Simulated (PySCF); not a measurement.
Gas-phase reaction: BCl + 2 H → BH₂Cl

Computed with PySCF (xtb for GFN2) and rigid-rotor harmonic-oscillator thermochemistry at 1 bar. † marks an energy on the PBE0/def2-TZVP geometry and frequencies; other levels use their own. MP2 and CCSD(T) freeze the core. Open shells (unrestricted): H (multiplicity 2); the rest are closed-shell singlets. GFN2 has no spin-polarisation term. BH₂Cl: computed as isolated molecules; such fragments, hydroxides, amides, oligomers or adducts are transient or little studied in the gas. MP2 isn't extrapolated to the basis-set limit. CCSD(T) isn't extrapolated to the basis-set limit.

PBE0/def2-TZVP gives ΔH°(298 K) = -699 kJ.

What do MP2/def2-SVP†, CCSD(T)/def2-TZVPP†, GFN2-xTB give?

MP2/def2-SVP†: -672 kJ; CCSD(T)/def2-TZVPP†: -685 kJ; GFN2-xTB: -847 kJ. For scale, ΔH°(298 K) is -699 kJ at this level, -696 kJ at ωB97M-V/def2-TZVP†, and runs from -847 to -596 kJ over the 20 levels computed († marks an energy on the PBE0/def2-TZVP geometry).
